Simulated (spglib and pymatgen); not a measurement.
KIO$_{3}$ structure problem

```yaml
crystal:
  lattice:
    - [3.14058, 1.81321, 5.13647]
    - [-3.14058, 1.81321, 5.13647]
    - [0.00000, -3.62642, 5.13647]
  atoms:
    - { symbol: K, position: [0.75421, 0.75421, 0.75421] }
    - { symbol: K, position: [0.25421, 0.25421, 0.25421] }
    - { symbol: I, position: [0.00409, 0.00409, 0.00409] }
    - { symbol: I, position: [0.50409, 0.50409, 0.50409] }
    - { symbol: O, position: [0.14657, 0.25994, 0.77281] }
    - { symbol: O, position: [0.25994, 0.77281, 0.14657] }
    - { symbol: O, position: [0.77281, 0.14657, 0.25994] }
    - { symbol: O, position: [0.27281, 0.75994, 0.64657] }
    - { symbol: O, position: [0.64657, 0.27281, 0.75994] }
    - { symbol: O, position: [0.75994, 0.64657, 0.27281] }
```

Question: Give the reciprocal lattice vectors (with 2π) and the volume of the Brillouin zone.

Answer: rows in 1/Å:
```
 1.0003   0.5775   0.4077
-1.0003   0.5775   0.4077
 0.0000  -1.1551   0.4077
```

Zone volume 1.413 Å⁻³.

Question: How many irreducible k-points remain of a Γ-centred 6×6×6 mesh, with time reversal?

Answer: 32 of 216.

Question: Which high-symmetry points and path would a band plot use?

Answer: This is not unique; one that fits is the path of Hinuma et al. (seekpath, lattice type hR1): Γ–T, T–H_2, H_0–L, L–Γ, Γ–S_0, S_2–F, F–Γ.

```
point      k1       k2      k3
-----  ------  -------  ------
Γ      0.0000   0.0000  0.0000
T      0.5000   0.5000  0.5000
H_2    0.7503   0.2497  0.5000
H_0    0.5000  -0.2497  0.2497
L      0.5000   0.0000  0.0000
S_0    0.3749  -0.3749  0.0000
S_2    0.6251   0.0000  0.3749
F      0.5000   0.0000  0.5000
```

The structure is the DFT-relaxed one (GGA, GGA+U or r2SCAN) of Materials Project entry mp-1080058. (spglib and pymatgen; tolerance 0.01 Å.)
